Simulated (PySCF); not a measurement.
Gas-phase reaction: H2 + 4 O → 2 HO2

Computed with PySCF (xtb for GFN2) and rigid-rotor harmonic-oscillator thermochemistry at 1 bar. 'Table' is the NASA 1993 thermochemical table (part measured, part estimated). † marks an energy on the PBE0/def2-TZVP geometry and frequencies; other levels use their own. MP2 and CCSD(T) freeze the core. Open shells (unrestricted): O (multiplicity 3, electronic degeneracy 9), HO2 (multiplicity 2); the rest are closed-shell singlets. GFN2 has no spin-polarisation term. Spin-orbit splitting is ignored; it lowers the true energy and changes the entropy of O. MP2 isn't extrapolated to the basis-set limit; its ΔH°(298 K) is -866.5 kJ in def2-SVP and -952.9 kJ in def2-TZVPP. CCSD(T) isn't extrapolated to the basis-set limit; its ΔH°(298 K) is -825.5 kJ in def2-SVP and -902.1 kJ in def2-TZVPP. The harmonic model lacks anharmonicity and excited electronic states, which grow with temperature; levels with a mode under 35 cm⁻¹ are left out. The table's entry may be an old estimate for HO2 (not checked at source).

| level | ΔH°(298 K), kJ | minus table | ΔG°(1600 K), kJ |
|---|---|---|---|
| table | -971.6 | - | -419.9 |
| CCSD(T)/def2-TZVPP† | -902.1 | 69.5 | -345.9 |
| GFN2-xTB | -2240.3 | -1268.7 | -1683.6 |
| M06-2X/def2-TZVP† | -969.1 | 2.5 | -412.9 |
| MP2/def2-TZVPP† | -952.9 | 18.7 | -396.7 |
| PBE/def2-TZVP† | -1147.0 | -175.4 | -590.8 |
| PBE0/def2-QZVP† | -1000.3 | -28.7 | -444.1 |
| PBE0/def2-SVP† | -1002.8 | -31.2 | -446.6 |
| ωB97X-V/def2-TZVP† | -1003.3 | -31.7 | -447.1 |
